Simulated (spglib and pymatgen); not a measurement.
Total pair distribution g(r) of the ideal crystal, all pairs weighted alike, broadened by a Gaussian of σ = 0.08 Å:

```csv
r (Å),g(r)
1.9,0.00
2.0,0.01
2.1,0.18
2.2,1.23
2.3,1.92
2.4,0.68
2.5,0.18
2.6,1.46
2.7,3.99
2.8,2.59
2.9,0.39
3.0,0.01
3.1,0.00
3.2,0.02
3.3,0.20
3.4,0.57
3.5,0.77
3.6,1.11
3.7,1.17
3.8,1.75
3.9,2.22
4.0,1.92
4.1,1.06
4.2,0.45
4.3,0.83
4.4,1.28
4.5,0.94
4.6,1.17
4.7,1.47
4.8,1.12
4.9,0.78
5.0,0.65
5.1,0.76
5.2,0.92
5.3,0.82
5.4,0.90
5.5,0.78
5.6,0.69
5.7,0.94
5.8,0.91
5.9,0.79
6.0,0.72
```

### Question
Pick the candidate that matches the pair distribution.
A) Na6Si2Se7, C2/c (No. 15), a = 9.3862 Å, b = 10.8048 Å, c = 15.7209 Å, α = γ = 90.00°, β = 105.00°
B) Mn2SiSe4, Pnma (No. 62), a = 13.3504 Å, b = 7.8011 Å, c = 6.2473 Å, α = β = γ = 90.00°
C) Si(PbSe2)2, P2₁/c (No. 14), a = 8.6902 Å, b = 7.2862 Å, c = 13.8495 Å, α = γ = 90.00°, β = 108.03°

### Answer
B, Mn2SiSe4, Pnma (No. 62), a = 13.3504 Å, b = 7.8011 Å, c = 6.2473 Å, α = β = γ = 90.00°

Other candidates: Si(PbSe2)2, DFT-relaxed, Materials Project mp-27532; Na6Si2Se7, DFT-relaxed, Materials Project mp-16961.

The structure is the DFT-relaxed one (GGA, GGA+U or r2SCAN) of Materials Project entry mp-17367. Analysis: spglib and pymatgen, 0.01 Å.
